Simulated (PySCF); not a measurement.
Gas-phase reaction: Sn(CH3)4 + 4 C3H8 = SnH4 + 4 C4H10 (n-butane)

Energies from PySCF, thermal terms from the rigid-rotor harmonic-oscillator model, ideal gas at 1 bar. S°(298 K) at PBE0/def2-TZVP differs from the NASA 1993 table for C4H10 (n-butane) (-9 J/mol/K); whether the harmonic model or the table's entry is off was not settled. † marks an energy on the PBE0/def2-TZVP geometry and frequencies; other levels use their own. MP2 freezes the core. All species are closed-shell singlets. Sn: scalar-relativistic def2 core potential, no spin-orbit coupling. MP2 isn't extrapolated to the basis-set limit; its ΔH°(298 K) is 42.2 kJ in def2-SVP and 107.1 kJ in def2-TZVPP. The harmonic model lacks anharmonicity and excited electronic states, which grow with temperature; levels with a mode under 35 cm⁻¹ are left out. Internal rotation in Sn(CH3)4, C3H8, C4H10 (n-butane) is treated as a harmonic vibration of one conformer, which makes the entropy rough.

| level | ΔE electronic, kJ | ΔH°(298 K), kJ | ΔS°(298 K), J/K | ΔG°(800 K), kJ |
|---|---|---|---|---|
| BLYP/def2-TZVP† | 106 | 90 | -55 | 139 |
| M06-2X/def2-TZVP† | 115 | 100 | -55 | 149 |
| MP2/def2-SVP† | 58 | 42 | -55 | 91 |
| MP2/def2-TZVPP† | 123 | 107 | -55 | 156 |
| PBE/def2-SVP | 56 | 40 | -60 | 93 |
| PBE0/def2-SVP† | 52 | 37 | -55 | 86 |
| PBE0/def2-TZVP | 89 | 74 | -55 | 122 |
| LDA/def2-TZVP† | 57 | 41 | -55 | 90 |
| ωB97M-V/def2-TZVP† | 92 | 76 | -55 | 125 |
ΔH° is lowest at PBE0/def2-SVP† and highest at MP2/def2-TZVPP†. No reference value is set beside these.
